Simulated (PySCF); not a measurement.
Gas-phase reaction: ZrCl2(OH)2 + HCl ⇌ ZrCl3OH + H2O

Computed with PySCF and rigid-rotor harmonic-oscillator thermochemistry at 1 bar. † marks an energy on the PBE0/def2-TZVP geometry and frequencies. MP2 freezes the core. All species are closed-shell singlets. Zr: scalar-relativistic def2 core potential, no spin-orbit coupling. ZrCl2(OH)2, ZrCl3OH: computed as isolated molecules; such fragments, hydroxides, amides, oligomers or adducts are transient or little studied in the gas. MP2 isn't extrapolated to the basis-set limit; its ΔH°(298 K) is -3.8 kJ in def2-SVP and -20.2 kJ in def2-TZVPP. The harmonic model lacks anharmonicity and excited electronic states, which grow with temperature; levels with a mode under 35 cm⁻¹ are left out. Soft modes under 120 cm⁻¹ make the harmonic entropy rough for ZrCl2(OH)2, ZrCl3OH.

```csv
level,"ΔE electronic, kJ","ΔH°(298 K), kJ","ΔS°(298 K), J/K","ΔG°(1000 K), kJ"
BLYP/def2-TZVP†,-20,-11,-6,-1
M06-2X/def2-TZVP†,-27,-18,-6,-7
MP2/def2-TZVPP†,-29,-20,-6,-10
PBE/def2-TZVP†,-26,-17,-6,-6
PBE0/def2-SVP†,-17,-8,-6,3
r2SCAN/def2-TZVP†,-26,-17,-6,-7
```
ΔH° is lowest at MP2/def2-TZVPP† and highest at PBE0/def2-SVP†. No reference value is set beside these.
